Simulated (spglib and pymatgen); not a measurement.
Space group Pnma (No. 62); a = 12.245 Å, b = 5.676 Å, c = 7.010 Å, α = β = γ = 90.00°

```
atom  site  symmetry       x       y       z
----  ----  --------  ------  ------  ------
Ba      4c       .m.  0.0979  0.7500  0.0754
Tm      4c       .m.  0.2915  0.2500  0.1194
Tm      4c       .m.  0.0738  0.2500  0.3984
Ni      4c       .m.  0.1558  0.2500  0.8026
O       8d         1  0.0658  0.0022  0.6649
O       8d         1  0.2253  0.0004  0.3615
O       4c       .m.  0.1036  0.2500  0.0755
```

Q: Generate every atomic position in the conventional cell.

A: 36 atoms, in fractional coordinates:

```json
[
 {"atom": "Ba", "x": "0.0979", "y": "0.7500", "z": "0.0754"},
 {"atom": "Ba", "x": "0.4021", "y": "0.2500", "z": "0.5754"},
 {"atom": "Ba", "x": "0.5979", "y": "0.7500", "z": "0.4246"},
 {"atom": "Ba", "x": "0.9021", "y": "0.2500", "z": "0.9246"},
 {"atom": "Tm", "x": "0.2085", "y": "0.7500", "z": "0.6194"},
 {"atom": "Tm", "x": "0.2915", "y": "0.2500", "z": "0.1194"},
 {"atom": "Tm", "x": "0.7085", "y": "0.7500", "z": "0.8806"},
 {"atom": "Tm", "x": "0.7915", "y": "0.2500", "z": "0.3806"},
 {"atom": "Tm", "x": "0.0738", "y": "0.2500", "z": "0.3984"},
 {"atom": "Tm", "x": "0.4262", "y": "0.7500", "z": "0.8984"},
 {"atom": "Tm", "x": "0.5738", "y": "0.2500", "z": "0.1016"},
 {"atom": "Tm", "x": "0.9262", "y": "0.7500", "z": "0.6016"},
 {"atom": "Ni", "x": "0.1558", "y": "0.2500", "z": "0.8026"},
 {"atom": "Ni", "x": "0.3442", "y": "0.7500", "z": "0.3026"},
 {"atom": "Ni", "x": "0.6558", "y": "0.2500", "z": "0.6974"},
 {"atom": "Ni", "x": "0.8442", "y": "0.7500", "z": "0.1974"},
 {"atom": "O", "x": "0.0658", "y": "0.0022", "z": "0.6649"},
 {"atom": "O", "x": "0.0658", "y": "0.4978", "z": "0.6649"},
 {"atom": "O", "x": "0.4342", "y": "0.5022", "z": "0.1649"},
 {"atom": "O", "x": "0.4342", "y": "0.9978", "z": "0.1649"},
 {"atom": "O", "x": "0.5658", "y": "0.0022", "z": "0.8351"},
 {"atom": "O", "x": "0.5658", "y": "0.4978", "z": "0.8351"},
 {"atom": "O", "x": "0.9342", "y": "0.5022", "z": "0.3351"},
 {"atom": "O", "x": "0.9342", "y": "0.9978", "z": "0.3351"},
 {"atom": "O", "x": "0.2253", "y": "0.0004", "z": "0.3615"},
 {"atom": "O", "x": "0.2253", "y": "0.4996", "z": "0.3615"},
 {"atom": "O", "x": "0.2747", "y": "0.5004", "z": "0.8615"},
 {"atom": "O", "x": "0.2747", "y": "0.9996", "z": "0.8615"},
 {"atom": "O", "x": "0.7253", "y": "0.0004", "z": "0.1385"},
 {"atom": "O", "x": "0.7253", "y": "0.4996", "z": "0.1385"},
 {"atom": "O", "x": "0.7747", "y": "0.5004", "z": "0.6385"},
 {"atom": "O", "x": "0.7747", "y": "0.9996", "z": "0.6385"},
 {"atom": "O", "x": "0.1036", "y": "0.2500", "z": "0.0755"},
 {"atom": "O", "x": "0.3964", "y": "0.7500", "z": "0.5755"},
 {"atom": "O", "x": "0.6036", "y": "0.2500", "z": "0.4245"},
 {"atom": "O", "x": "0.8964", "y": "0.7500", "z": "0.9245"}
]
```

Coordinates from mp-510134 of the Materials Project (computed, not measured). Analysis: spglib and pymatgen, 0.01 Å.
